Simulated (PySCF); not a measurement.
Gas-phase reaction: 2 BF3 + 3 Cl2 ⇌ 2 BCl3 + 6 F

Computed with PySCF and rigid-rotor harmonic-oscillator thermochemistry at 1 bar. 'Table' is the NASA 1993 thermochemical table (part measured, part estimated). † marks an energy on the PBE0/def2-TZVP geometry and frequencies. CCSD(T) freezes the core. Open shells (unrestricted): F (multiplicity 2); the rest are closed-shell singlets. Spin-orbit splitting is ignored; it lowers the true energy and changes the entropy of F. CCSD(T) isn't extrapolated to the basis-set limit.

Levels: a) LDA/def2-TZVP†; b) PBE/def2-TZVP†; c) CCSD(T)/def2-SVP†; d) PBE0/def2-SVP†; e) HF/def2-TZVP†.

**Question.** Order the levels by the distance of their ΔH°(298 K) from the table for this reaction, closest first.

**Answer.** b (+71 kJ), d (-133 kJ), c (-247 kJ), a (+460 kJ), e (-753 kJ)

The table gives 1942 kJ. The order holds for this reaction alone, and for the 1993 entries, some of which have been revised since.
